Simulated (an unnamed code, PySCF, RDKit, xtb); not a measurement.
Two conformers of C3H8S (SMILES CCCS), B3LYP-D3(BJ)/def2-TZVP minima.
Conformer 1 (charge 0, multiplicity 1):
```xyz
12

C      1.57767    -0.00809     0.19235
C      0.16399    -0.53267    -0.05148
C     -0.84145     0.59595    -0.23959
S     -2.54410     0.04122    -0.60509
H      1.92595     0.59263    -0.65110
H      2.28288    -0.82940     0.32941
H      1.61931     0.61918     1.08586
H     -0.15029    -1.15488     0.79140
H      0.14528    -1.17679    -0.93340
H     -0.56929     1.21080    -1.09998
H     -0.85990     1.25367     0.63046
H     -2.75005    -0.61162     0.55115
```
Conformer 2 (charge 0, multiplicity 1, Z-matrix in Å and degrees):
```
C
H 1 1.0927
H 1 1.0955 2 106.77
C 1 1.5245 2 109.88 3 118.50
H 4 1.0909 1 111.00 2 -61.13
H 4 1.0911 5 107.54 1 -121.89
H 4 1.0933 5 107.75 6 -116.25
C 1 1.5253 2 109.02 3 -115.89
H 8 1.0907 1 110.33 2 60.43
H 8 1.0909 9 107.17 1 -121.11
S 8 1.8309 9 103.77 10 -114.80
H 11 1.3422 8 97.54 9 167.68
```

No zero-point or thermal terms.

Correlated levels freeze the cores.

Codes used: unnamed code (Gaussian basis) for Hartree–Fock, density functionals and correlated methods; PySCF for the dispersion terms; RDKit for the force fields; xtb for the GFN methods.

```tsv
level	electronic energy of conformer 2 less that of conformer 1 (kcal/mol)
MMFF94	0.08
GFN-FF	0.58
PBE-D3(BJ)/def2-TZVPP	-0.02
revPBE-D3(BJ)/def2-TZVPP	-0.05
r2SCAN/def2-TZVPP	___
r2SCAN-D3(BJ)/def2-TZVPP	0.08
B97M-V/def2-TZVPP	___
B2PLYP/def2-TZVPP	0.31
SCS-MP2/cc-pV(D+d)Z	0.34
```

Q: Complete the blanks.

A: 
- r2SCAN/def2-TZVPP, electronic energy of conformer 2 less that of conformer 1 (kcal/mol): 0.15
- B97M-V/def2-TZVPP, electronic energy of conformer 2 less that of conformer 1 (kcal/mol): 0.03

The unnamed code is a quantum-chemistry and plane-wave program.
